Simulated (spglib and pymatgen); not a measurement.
Space group Pnma (No. 62); a = 21.1447 Å, b = 3.9443 Å, c = 11.3165 Å, α = β = γ = 90.00°

```
atom  site  symmetry       x       y       z
----  ----  --------  ------  ------  ------
Lu      4c       .m.  0.3586  0.2500  0.0600
Lu      4c       .m.  0.4757  0.2500  0.3803
Lu      4c       .m.  0.1086  0.2500  0.3094
Lu      4c       .m.  0.2319  0.7500  0.2369
Lu      4c       .m.  0.1545  0.2500  0.0297
Lu      4c       .m.  0.0063  0.2500  0.6123
Cu      4c       .m.  0.0766  0.7500  0.1362
Te      4c       .m.  0.1258  0.2500  0.7669
Te      4c       .m.  0.2387  0.2500  0.4541
```

Question: Generate every atomic position in the conventional cell.

Answer: 36 atoms, in fractional coordinates:

| atom | x | y | z |
|---|---|---|---|
| Lu | 0.1414 | 0.7500 | 0.5600 |
| Lu | 0.3586 | 0.2500 | 0.0600 |
| Lu | 0.6414 | 0.7500 | 0.9400 |
| Lu | 0.8586 | 0.2500 | 0.4400 |
| Lu | 0.0243 | 0.7500 | 0.8803 |
| Lu | 0.4757 | 0.2500 | 0.3803 |
| Lu | 0.5243 | 0.7500 | 0.6197 |
| Lu | 0.9757 | 0.2500 | 0.1197 |
| Lu | 0.1086 | 0.2500 | 0.3094 |
| Lu | 0.3914 | 0.7500 | 0.8094 |
| Lu | 0.6086 | 0.2500 | 0.1906 |
| Lu | 0.8914 | 0.7500 | 0.6906 |
| Lu | 0.2319 | 0.7500 | 0.2369 |
| Lu | 0.2681 | 0.2500 | 0.7369 |
| Lu | 0.7319 | 0.7500 | 0.2631 |
| Lu | 0.7681 | 0.2500 | 0.7631 |
| Lu | 0.1545 | 0.2500 | 0.0297 |
| Lu | 0.3455 | 0.7500 | 0.5297 |
| Lu | 0.6545 | 0.2500 | 0.4703 |
| Lu | 0.8455 | 0.7500 | 0.9703 |
| Lu | 0.0063 | 0.2500 | 0.6123 |
| Lu | 0.4937 | 0.7500 | 0.1123 |
| Lu | 0.5063 | 0.2500 | 0.8877 |
| Lu | 0.9937 | 0.7500 | 0.3877 |
| Cu | 0.0766 | 0.7500 | 0.1362 |
| Cu | 0.4234 | 0.2500 | 0.6362 |
| Cu | 0.5766 | 0.7500 | 0.3638 |
| Cu | 0.9234 | 0.2500 | 0.8638 |
| Te | 0.1258 | 0.2500 | 0.7669 |
| Te | 0.3742 | 0.7500 | 0.2669 |
| Te | 0.6258 | 0.2500 | 0.7331 |
| Te | 0.8742 | 0.7500 | 0.2331 |
| Te | 0.2387 | 0.2500 | 0.4541 |
| Te | 0.2613 | 0.7500 | 0.9541 |
| Te | 0.7387 | 0.2500 | 0.0459 |
| Te | 0.7613 | 0.7500 | 0.5459 |

Structure: Materials Project mp-642315, relaxed with DFT. Worked out with spglib and pymatgen to 0.01 Å.
